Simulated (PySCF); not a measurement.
Gas-phase reaction: 4 trisilylamine → 2 NH3 + 3 i-Si4H10 + N2

Energies from PySCF, thermal terms from the rigid-rotor harmonic-oscillator model, ideal gas at 1 bar. † marks an energy on the PBE0/def2-TZVP geometry and frequencies; other levels use their own. MP2 freezes the core. 6-31G* has spherical d functions here. All species are closed-shell singlets. MP2 isn't extrapolated to the basis-set limit.

HF/6-31G* gives ΔH°(298 K) = 640 kJ.

Problem. What do ωB97X-V/def2-TZVP†, BLYP/def2-TZVP†, MP2/def2-SVP† give?

Solution. ωB97X-V/def2-TZVP†: 659 kJ; BLYP/def2-TZVP†: 548 kJ; MP2/def2-SVP†: 622 kJ. For scale, ΔH°(298 K) is 640 kJ at this level, 709 kJ at ωB97M-V/def2-TZVP†, and runs from 433 to 772 kJ over the 17 levels computed († marks an energy on the PBE0/def2-TZVP geometry).
